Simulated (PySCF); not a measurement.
Gas-phase reaction: TiCl4.H2O + O2 = TiOCl2 + 2 HOCl

Computed with PySCF and rigid-rotor harmonic-oscillator thermochemistry at 1 bar. † marks an energy on the PBE0/def2-TZVP geometry and frequencies; other levels use their own. CCSD(T) freezes the core. Open shells (unrestricted): O2 (multiplicity 3); the rest are closed-shell singlets. Adducts (TiCl4.H2O) have no counterpoise correction, and HF, PBE, BLYP, B3LYP and PBE0 lack dispersion. TiCl4.H2O: computed as isolated molecules; such fragments, hydroxides, amides, oligomers or adducts are transient or little studied in the gas. CCSD(T) isn't extrapolated to the basis-set limit. Warning, large T1 diagnostic: TiCl4.H2O, TiOCl2 (CCSD(T)/def2-SVP†). Warning, point group unlike the PBE0 one: TiOCl2 (PBE/def2-SVP).

```
level              ΔH°(298 K), kJ
-----------------  --------------
CCSD(T)/def2-SVP†             342
HF/def2-TZVP†                   …
PBE/def2-SVP                    …
PBE/def2-TZVP†                  …
PBE0/def2-QZVP†               308
PBE0/def2-SVP†                372
```

**Question.** Complete the blanks.

**Answer.** 
- HF/def2-TZVP†, ΔH°(298 K), kJ: 390
- PBE/def2-SVP, ΔH°(298 K), kJ: 357
- PBE/def2-TZVP†, ΔH°(298 K), kJ: 299
